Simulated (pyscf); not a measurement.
H₃C–Al(NH₂)–NH₂ + H₃Si–SiH₃ -> H₂N–AlH–NH₂ + H₃C–SiH₂–SiH₃ (four-centre exchange; singlet surface; Al–C, H–Si broken, Al–H, C–Si formed). Single points on ωB97X-D3(BJ)/def2-SVP structures (PySCF, gas phase). Rate constants from transition-state theory, ωB97M-D3(BJ)/def2-TZVP energies (ideal gas, 1 atm, RRHO with modes under 100 cm⁻¹ raised to 100, one conformer, R ln 2 for chiral ones without a mode under 150 cm⁻¹; no tunnelling), k in cm³ molecule⁻¹ s⁻¹.

| T (K) | 1000/T | log10 k |
|---|---|---|
| 298 | 3.354 | -37.87 |
| 600 | 1.667 | -26.39 |
| 900 | 1.111 | ? |
| 1200 | 0.833 | -20.35 |

Problem. Fit an Arrhenius line to the three values, give the activation energy, and predict k at 900 K.

Solution. Least squares gives log10 k = -14.68 − 6.93 × 1000/T, so Ea = 6.93 × ln 10 × 1.987 = 31.7 kcal/mol, against an electronic barrier of 28.1. At 900 K the line gives -22.38; the computed value is -22.43 (ΔG‡ = 69.2 kcal/mol), close to the line. On the reactant side the descent ends in a complex (not fully relaxed), 5.4 kcal/mol under the separated species and 28.7 kcal/mol under the saddle at ωB97X-D3(BJ)/def2-TZVP. At the saddle there is also a short Al–Si contact that neither side keeps. At ωB97X-D3(BJ)/def2-TZVP the barrier from the zero used here is 23.3 kcal/mol. This is the saddle that the search found; another between the same sides may lie lower.
